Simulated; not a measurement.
# BeBrF (built on the sites of a database entry of BaBrF): from the cell to its phonons, part 2 of 3

Aim: the vibrations of BeBrF (built on the sites of a database entry of BaBrF), their spectra, and whether the structure is stable.

DFT PBEsol, scalar-relativistic, plane waves, PAW.

So far. Step 4 (Relaxing to small forces for the phonons): The largest force component left is 0.080 meV/Å and the pressure is 0.002 GPa, within the tolerances set. The cell now holds 14.52 Å³/atom. The relaxed cell has a = 3.244, c = 8.278 Å (conventional setting).

The structure was built from a prototype and need not be the compound's stable phase.

## Step 5: Linear response at the zone centre

The zone centre comes first: it holds the modes that light can see, as far as symmetry allows. The response to a homogeneous field gives the Born charges and the dielectric tensor.

File input.yaml:

```yaml
crystal:
  lattice:
    - [3.2443410384, 0.0, 0.0]
    - [0.0, 3.2443410384, 0.0]
    - [0.0, 0.0, 8.2784535916]
  atoms:
    - { symbol: Be, position: [0.5, 0.0, 0.1226424927] }
    - { symbol: Be, position: [0.0, 0.5, 0.8773575073] }
    - { symbol: Br, position: [0.5, 0.0, 0.7050946705] }
    - { symbol: Br, position: [0.0, 0.5, 0.2949053295] }
    - { symbol: F, position: [0.0, 0.0, 0.0] }
    - { symbol: F, position: [0.5, 0.5, 0.0] }
kpoints:
  mp_grid: { grid: [8, 8, 4] }
hamiltonian:
  xc: pbesol
scf:
  occupations: { method: fixed }
output:
  eigenvalues: true
phonons:
  method: dfpt
  dielectric: true
  rigid_motions: translations
```

Launch:

```
dft run input.yaml --threads 8 --pin off --max-ram 14336MiB --backend cpu --events-out ev --progress --plain --runs-dir out
```

Numbers of over 12 decimals in the logs are rounded to 6 here.

The log of the run:

```text
[...]
Crystal: 6 atoms, lattice volume = 87.137 Å³
Basis set: ecut = 420 eV, 1707 PW (Γ), exchange–correlation on 48×48×120 points (8 copies of the dense FFT grid, shifted against one another)
Bands: 22, of which v1, the nominal top of the filled ones, is band 16 counted from 1 (15 counted from 0)
Symmetry: 16 space group operations
k-points: 90 of 256 (irreducible under 2 space group operations, time reversal used)
[...]
SCF iter   1: F=—  HF=-7257.197430 eV  |F-HF|=—  |Δ(HF+E_count)|=         —  Δρ=1.18e-2  dr2=1.18e-1  ethr=1.77e-3  ⟨swp⟩=5.8  Hψ=9649  notcnv=0  defer=360
[...]
SCF iter   9: F=-7257.166407 eV  HF=-7257.166407 eV  |F-HF|=1.82e-11  |Δ(HF+E_count)|=  3.93e-10  Δρ=1.05e-7  dr2=1.54e-11  ethr=1.00e-12  ⟨swp⟩=15.1  Hψ=15042  notcnv=0
SCF 1 converged in 9 iterations: F = -7257.166407 eV  dr2 = 1.54e-11
[...]
DFPT response loops at Γ: preconditioner auto → Resta (q_TF=auto, 2.309 Å⁻¹)  ε∞=7.5 (no band partly filled); β = 1.00, the filter's whole step (`scf.mixing.beta` (0.50) is not read by the response loops at its default; to damp them type it under 1.00, their step now; it binds the ground state too); Broyden in place of MSR1
── the response to a field inside a basis, on 12×12×6 k-points: an SCF that follows is theirs, and a resumed run solves both again ──
Bands: 17, of which v1, the nominal top of the filled ones, is band 16 counted from 1 (15 counted from 0)
k-points: 63 of 864
[...]
Eigensolver: Dense (63 Hₖ)
SCF iter   1: F=—  HF=-7257.165198 eV  |F-HF|=—  |Δ(HF+E_count)|=         —  Δρ=4.15e-4  dr2=3.04e-5  ethr=1.00e-1
[...]
SCF iter   4: F=-7257.165191 eV  HF=-7257.165191 eV  |F-HF|=1.72e-9  |Δ(HF+E_count)|=   1.97e-9  Δρ=3.14e-6  dr2=1.41e-8  ethr=3.75e-9
SCF 1 converged in 4 iterations: F = -7257.165191 eV  dr2 = 1.41e-8
[...]
WARN: field response: ε∞ stands inside a basis, on 12×12×6 points; the force constants stand on the 8×8×4 k-mesh, whose period is 12.20 times the interband length at k = (0.0000, 0.0000, 0.0000), direct gap 3.214 eV, under 14: take them and everything formed from them as unconverged, and compare with a denser kpoints.mp_grid
SCF converged after 9 iterations
Free energy (F): -7257.166407 eV
[...]
Internal energy: -7257.166407 eV  (E = F + TS)
E sigma→0 (E₀):  -7257.166407 eV
Fermi energy:    5.600890 eV
[...]
--- Band table (eV; the first three rows and the last of 90) ---
  k-point 0: bands = [... 12 lower, 4.7624, 4.7624, 4.8694, 4.8694, 8.0834, 8.8800, 10.2066, 11.7823, ... 2 higher]
  k-point 1: bands = [... 12 lower, 4.6970, 4.6970, 4.9398, 4.9398, 8.3039, 8.8362, 10.2702, 11.6715, ... 2 higher]
  k-point 2: bands = [... 12 lower, 4.6577, 4.6577, 4.9842, 4.9842, 8.6051, 8.7040, 10.3633, 11.5182, ... 2 higher]
  k-point 89: bands = [... 12 lower, 2.0758, 2.0758, 4.0687, 4.0687, 6.6605, 6.6605, 11.0599, 11.0599, ... 2 higher]
--- Phonons (Γ-DFPT): 6 representative perturbations + reference, on 90 of 256 k-points (Σ response iterations 21) ---
  k mesh reduced under 2 symmetry operations, with k and −k counted as one. Each operation leaves every solved perturbation unchanged. A smaller set is not considered because the run solves the response to a homogeneous field
  ASR residual: 5.065e-5 → 0.000e0 eV/Å²; symmetrization residual: 8.205e-7 eV/Å²
  ASR residual per site (eV/Å²): 5.06e-5 5.06e-5 2.40e-5 2.40e-5 1.62e-5 1.62e-5
  Γ frequencies (cm⁻¹): -347.66 -347.66 -326.99 -326.99 -57.67 -57.67 -55.18 -55.18 0.00 0.00 0.00 146.06 188.61 284.54 460.62 497.19 497.19 541.66
  ε∞ (high-frequency dielectric tensor):
        4.792919     0.000000     0.000000
        0.000000     4.792919     0.000000
        0.000000     0.000000     3.381236
  softest optical mode at Γ: -347.66 cm⁻¹; the repairs (sum rule, projections) moved no ω² at Γ by more than (1.40 cm⁻¹)²
  Born effective charges Z* (e; rows j = field, columns β = displacement):
    site 0:
         2.95187    0.00000    0.00000
         0.00000    2.95187    0.00000
        -0.00000    0.00000    2.06412
    site 1:
         2.95187    0.00000    0.00000
         0.00000    2.95187    0.00000
        -0.00000    0.00000    2.06412
    site 2:
        -1.68541   -0.00000   -0.00000
        -0.00000   -1.68541   -0.00000
         0.00000   -0.00000   -0.50918
    site 3:
        -1.68541   -0.00000   -0.00000
        -0.00000   -1.68541   -0.00000
         0.00000   -0.00000   -0.50918
    site 4:
        -1.26646   -0.00000    0.00000
         0.00000   -1.26646   -0.00000
        -0.00000    0.00000   -1.55494
    site 5:
        -1.26646   -0.00000    0.00000
         0.00000   -1.26646   -0.00000
        -0.00000    0.00000   -1.55494
  Z* charge neutrality: 5.054e-3 e pre-enforcement
  solved inside a basis spanned on kpoints, on 12×12×6 k-points, its susceptibility summed on 14×14×6: ε∞ is read to err by 2.0e-2, Z* by 2.1e-2 e (field_mesh: kpoints solves on kpoints); Z* is corrected for what the basis lacks
  optical modes at Γ without the LO–TO term, one row a degenerate level:
      ω (cm⁻¹)  modes    IR ((D/Å)²/amu)
       -347.66      2           100.2765
       -326.99      2             0.0000
        -57.67      2             0.0205
        -55.18      2             0.0000
        146.06      1             0.0000
        188.61      1             0.0000
        284.54      1             2.2309
        460.62      1            25.6049
        497.19      2             0.0000
        541.66      1             0.0000
  optical modes at Γ + LO–TO along q̂ = [1.0000, 0.0000, 0.0000]:
      ω (cm⁻¹)  modes    IR ((D/Å)²/amu)
       -347.66      1            50.1382
       -326.99      2             0.0000
        -58.05      1             0.0074
        -57.67      1             0.0102
        -55.18      2             0.0000
        146.06      1             0.0000
        188.61      1             0.0000
        284.54      1             2.2309
        367.81      1            50.1411
[...]
optical modes at Γ + LO–TO along q̂ = [0.0000, 1.0000, 0.0000]:
      ω (cm⁻¹)  modes    IR ((D/Å)²/amu)
[...]
497.19      2             0.0000
        541.66      1             0.0000
  optical modes at Γ + LO–TO along q̂ = [0.0000, 0.0000, 1.0000]:
      ω (cm⁻¹)  modes    IR ((D/Å)²/amu)
       -347.66      2           100.2765
       -326.99      2             0.0000
        -57.67      2             0.0205
        -55.18      2             0.0000
        146.06      1             0.0000
        188.61      1             0.0000
        295.73      1             0.3500
        497.19      2             0.0000
        541.66      1             0.0000
        638.11      1            27.4858
```

Run time: 19 s. Hardware: 8 threads of AMD EPYC 9R14 (Zen 4), shared host; peak memory 1.1 GiB.

Reading the cycles: dr2 is the Hartree energy of the density residual (eV), the measure of convergence; HF is the Harris–Foulkes estimate of the energy, which meets the free energy F at convergence.

This step gave:

```
sum-rule residual before enforcement                    : 5.06e-5 eV/Å²
miss of the charge sum rule                             : 0.005054 e
estimated error of the dielectric tensor                : 0.02038
estimated error of the Born charges                     : 0.02059 e
point group                                             : 4/mmm
highest optical mode at the zone centre (no LO-TO term) : 541.7 cm⁻¹
lowest optical zone-centre mode                         : -347.7 cm⁻¹
mean high-frequency dielectric constant                 : 4.322
largest Born charge (third of the trace)                : 2.656 e
top of the zone-centre spectrum with the field          : 638.1 cm⁻¹
```

Without the LO-TO term. Patterns of degenerate modes are one choice out of their space. The modes at Γ (shares of kinetic energy by element, %) (negative means imaginary):

| mode | frequency (cm⁻¹) | symmetry | Be % | Br % | F % |
| --- | --- | --- | --- | --- | --- |
| 1 | -347.7 | Eu | 89 | 4 | 7 |
| 2 | -347.7 | Eu | 89 | 4 | 7 |
| 3 | -327.0 | Eg | 95 | 3 | 2 |
| 4 | -327.0 | Eg | 95 | 3 | 2 |
| 5 | -57.7 | Eu | 2 | 22 | 75 |
| 6 | -57.7 | Eu | 2 | 22 | 75 |
| 7 | -55.2 | Eg | 2 | 97 | 1 |
| 8 | -55.2 | Eg | 2 | 97 | 1 |
| 9 | 0.0 | acoustic | 8 | 74 | 18 |
| 10 | 0.0 | acoustic | 8 | 74 | 18 |
| 11 | 0.0 | acoustic | 8 | 74 | 18 |
| 12 | 146.1 | A1g | 1 | 99 | 0 |
| 13 | 188.6 | B1g | 0 | 0 | 100 |
| 14 | 284.5 | A2u | 36 | 25 | 39 |
| 15 | 460.6 | A2u | 56 | 1 | 44 |
| 16 | 497.2 | Eg | 2 | 0 | 97 |
| 17 | 497.2 | Eg | 2 | 0 | 97 |
| 18 | 541.7 | A1g | 99 | 1 | 0 |

Displacements in mode 2 (-347.7 cm⁻¹), the largest set to 1:
```
Be1  0.00  1.00  0.00
Be2  0.00  1.00  0.00
Br3  0.00 -0.07  0.00
Br4  0.00 -0.07  0.00
F5   0.00 -0.19  0.00
F6   0.00 -0.19  0.00
```

Displacements in mode 6 (-57.7 cm⁻¹), the largest set to 1:
```
Be1  0.00  0.25  0.00
Be2  0.00  0.25  0.00
Br3  0.00 -0.27  0.00
Br4  0.00 -0.27  0.00
F5   0.00  1.00  0.00
F6   0.00  1.00  0.00
```

Optical modes at the zone centre, without and with the macroscopic field of the longitudinal modes; each column is sorted by frequency, so a row need not hold one and the same mode. Modes with and without the field, by row:

| rank among optical modes | no field (cm⁻¹) | q along (1, 0, 0) (cm⁻¹) | q along (0, 0, 1) (cm⁻¹) |
| --- | --- | --- | --- |
| 1 | -347.7 | -347.7 | -347.7 |
| 2 | -347.7 | -327 | -347.7 |
| 3 | -327 | -327 | -327 |
| 4 | -327 | -58 | -327 |
| 5 | -57.7 | -57.7 | -57.7 |
| 6 | -57.7 | -55.2 | -57.7 |
| 7 | -55.2 | -55.2 | -55.2 |
| 8 | -55.2 | 146.1 | -55.2 |
| 9 | 146.1 | 188.6 | 146.1 |
| 10 | 188.6 | 284.5 | 188.6 |
| 11 | 284.5 | 367.8 | 295.7 |
| 12 | 460.6 | 460.6 | 497.2 |
| 13 | 497.2 | 497.2 | 497.2 |
| 14 | 497.2 | 497.2 | 541.7 |
| 15 | 541.7 | 541.7 | 638.1 |

Born charge (rows field, columns displacement) (e), principal values of the symmetric part by kind of site:

| atom | atoms with these values | low | middle | high | mean |
| --- | --- | --- | --- | --- | --- |
| Be1 | 2 | 2.06 | 2.95 | 2.95 | 2.66 |
| Br3 | 2 | -1.69 | -1.69 | -0.51 | -1.29 |
| F5 | 2 | -1.55 | -1.27 | -1.27 | -1.36 |

In full for Br3:

```
-1.69  0.00  0.00
 0.00 -1.69  0.00
 0.00  0.00 -0.51
```

High-frequency dielectric tensor:

```
4.79 0.00 0.00
0.00 4.79 0.00
0.00 0.00 3.38
```

Transverse modes; imaginary modes are left out. Infrared lines, with heights relative to the strongest:

| position (cm⁻¹) | label | relative intensity |
| --- | --- | --- |
| 146 | A1g | 0.0 |
| 189 | B1g | 0.0 |
| 284 | A2u | 8.7 |
| 461 | A2u | 100 |
| 497 | Eg | 0.0 |
| 542 | A1g | 0.0 |

Before it was imposed, the acoustic sum rule was missed by 5.1e-5 eV/Å² and the charge sum rule by 0.0051 e. Small misses are needed for a sound result but don't prove that mesh and cutoff are converged. The lowest optical mode is imaginary, 347.7i cm⁻¹, so the energy falls along it.

The log warns of the k mesh: “the force constants stand on the 8×8×4 k-mesh, whose period is 12.20 times the interband length at k = (0.0000, 0.0000, 0.0000), direct gap 3.214 eV, under 14: take them and everything formed from them as unconverged”.

(Continued in part 3 of 3.)

[Logs are printed without paths, hosts, clocks, repeated set-up lines and the standing remarks that a program may print on its own settings, such as how far it seeks lower states.]

[Hosts, paths, dates, database ids (printed as entryN), source tags and the programs' standing remarks are cut or masked in the printed files.]
